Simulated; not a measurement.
## Converging the k-point mesh: Si (R3, 8 atoms in the cell)

```xyz
8
Lattice="4.7274 2.7294 1.8897 -4.7274 2.7294 1.8897 0.0000 -5.4587 1.8897" Properties=species:S:1:pos:R:3 pbc="T T T"
Si    -3.2988    -0.8338     2.3635
Si     3.2988     0.8338     3.3054
Si     2.3715    -2.4399     2.3635
Si    -2.3715     2.4399     3.3054
Si     0.9273     3.2738     2.3635
Si    -0.9273    -3.2738     3.3054
Si     0.0000     0.0000     4.0911
Si     0.0000     0.0000     1.6278
```

Computed with PBEsol, default PAW files made with PBE (plane waves).

Base settings: basis.ecutwfc = 30.9 Ry; kpoints.mp_grid.grid = 7 7 7; hamiltonian.xc = pbesol; hamiltonian.pseudopotentials = {kind: paw} (the program's default PAW files); scf.occupations.method = gaussian; scf.occupations.width = 0.0073 Ry.

Only quantities that move along the ladder and can be compared are tabulated.

The count of work is k-points × plane waves × bands × iterations; it is no time. Core times come from one kind of shared machine, to one figure; runs under 30 s give none.

The starting cell comes from a database of computed structures (which also holds hypothetical and non-ambient phases and stackings), without a prior relaxation at this level. Its lattice was rescaled by up to half a per cent. One atom was moved a little off its site on purpose. The program's pressure includes its estimate of the finite-basis (Pulay) stress.

```tsv
kpoints.mp_grid.grid	free energy less the last step's (meV/atom)	pressure (GPa)	largest difference of a force vector from the last step's (eV/Å)	count of work / last	core time / last (rough)
1 1 1	-1031.58	-11.19	2.045	0.0012	–
2 2 2	83.35	-1.41	0.513	0.0048	–
3 3 3	5.75	-2.37	0.160	0.0073	–
4 4 4	-1.01	-2.27	0.047	0.017	–
5 5 5	0.20	-2.26	0.011	0.028	–
7 7 7	-0.01	-2.27	0.003	0.073	–
8 8 8	-0.01	-2.26	0.001	0.11	–
10 10 10	0.01	-2.27	0.001	0.21	0.2
13 13 13	0.00	-2.27	0.000	0.45	0.5
14 14 14	0.00	-2.27	0.000	0.56	0.6
17 17 17	0.00	-2.27	0.000	1.0	1
```

Coarsest kpoints.mp_grid.grid that holds the pressure within 0.05 GPa of the last step, with all finer ones: 4 4 4, at 0.017 of the last step's count of work; the step before is off by 0.10 GPa.

Coarsest kpoints.mp_grid.grid that holds the free energy within 5 meV/atom of the last step, with all finer ones: 4 4 4, at 0.017 of the last step's count of work; the step before is off by 5.8 meV/atom.

Coarsest kpoints.mp_grid.grid that holds the forces within 0.005 eV/Å of the last step, with all finer ones: 7 7 7, at 0.073 of the last step's count of work; the step before is off by 0.011 eV/Å.

Keys are those of the program.
